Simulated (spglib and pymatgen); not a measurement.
**LaHO in P4/nmm**

Space group P4/nmm, origin choice 1 (No. 129); a = b = 8.064 Å, c = 5.703 Å, α = β = γ = 90.00°

| atom | site | symmetry | x | y | z |
|---|---|---|---|---|---|
| La | 4e | ..2/m | 0.2500 | 0.2500 | 0.5000 |
| La | 2c | 4mm | 0.5000 | 0.0000 | 0.0575 |
| La | 2a | -4m2 | 0.0000 | 0.0000 | 0.0000 |
| H | 8i | .m. | 0.0000 | 0.2691 | 0.2434 |
| O | 8i | .m. | 0.2361 | 0.0000 | 0.2586 |

In the conventional cell, repeated periodically, the La atom at (0.2500, 0.2500, 0.5000) of the first cell is replaced by Sc; no atom relaxes.

Task: Give the symmetry of the changed crystal and its independent sites.

Result: Monoclinic, point group 2/m (order 4, from 16), Pearson symbol mS48. (No energy is implied.) Sites in one of the equivalent settings:

Space group C2/m (No. 12); a = b = 11.404 Å, c = 5.703 Å, α = β = γ = 90.00°

| atom | site | symmetry | x | y | z |
|---|---|---|---|---|---|
| La | 4f | -1 | 0.2500 | 0.2500 | 0.5000 |
| La | 2c | 2/m | 0.5000 | 0.5000 | 0.5000 |
| Sc | 2d | 2/m | 0.0000 | 0.5000 | 0.5000 |
| La | 4i | m | 0.2500 | 0.5000 | 0.0575 |
| La | 4g | 2 | 0.0000 | 0.2500 | 0.0000 |
| H | 8j | 1 | 0.1346 | 0.1154 | 0.2434 |
| H | 8j | 1 | 0.3654 | 0.1154 | 0.2434 |
| O | 8j | 1 | 0.1181 | 0.3681 | 0.2586 |
| O | 8j | 1 | 0.1181 | 0.1319 | 0.7414 |

The structure is the DFT-relaxed one (GGA, GGA+U or r2SCAN) of Materials Project entry mp-28255. Analysis: spglib and pymatgen, 0.01 Å.
